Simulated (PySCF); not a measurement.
Gas-phase reaction: C3H4 (propyne) + CH4 + 4 HCHO (formaldehyde) → 4 CH3CHO (ethanal)

Method: PySCF energies plus ideal-gas RRHO corrections (1 bar). Table values come from the NASA 1993 polynomials. † marks an energy on the PBE0/def2-TZVP geometry and frequencies; other levels use their own. 6-31G* has spherical d functions here. All species are closed-shell singlets.

Levels: a) HF/6-31G*; b) ωB97X-V/def2-TZVP†; c) LDA/def2-TZVP†; d) PBE0/def2-SVP†.

Order the levels by the distance of their ΔH°(298 K) from the table for this reaction, closest first.

a (+2 kJ), b (-31 kJ), d (-67 kJ), c (-119 kJ)

The table gives -340 kJ. The order holds for this reaction alone, and for the 1993 entries, some of which have been revised since.
